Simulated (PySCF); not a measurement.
Gas-phase reaction: 3 H₃SiPH₂ = 3 PH₃ + c-Si₃H₆

Method: PySCF energies plus ideal-gas RRHO corrections (1 bar). † marks an energy on the PBE0/def2-TZVP geometry and frequencies. CCSD(T) freezes the core. All species are closed-shell singlets. B3LYP is the form with VWN-RPA correlation. c-Si₃H₆: computed as isolated molecules; such fragments, hydroxides, amides, oligomers or adducts are transient or little studied in the gas. CCSD(T) isn't extrapolated to the basis-set limit; its ΔH°(298 K) is 166.1 kJ in def2-SVP and 180.1 kJ in def2-TZVPP. The harmonic model lacks anharmonicity and excited electronic states, which grow with temperature; levels with a mode under 35 cm⁻¹ are left out. Internal rotation in H₃SiPH₂ is treated as a harmonic vibration of one conformer, which makes the entropy rough.

ΔH° and ΔS° at 298 K: B3LYP/def2-TZVP† 177 kJ, 99 J/K; BLYP/def2-TZVP† 165 kJ, 99 J/K; CCSD(T)/def2-TZVPP† 180 kJ, 99 J/K.

Task: With the heat capacities included, give log10 K (1 bar) at 500, 800, 1200, 1800, 2000 K from B3LYP/def2-TZVP†, BLYP/def2-TZVP†, CCSD(T)/def2-TZVPP†.

Result: 
```
T (K)  B3LYP/def2-TZVP†  BLYP/def2-TZVP†  CCSD(T)/def2-TZVPP†
-----  ----------------  ---------------  -------------------
500               -13.3            -12.1                -13.7
800                -6.5             -5.7                 -6.7
1200               -2.8             -2.3                 -2.9
1800               -0.5             -0.1                 -0.6
2000                0.0              0.3                 -0.1
```
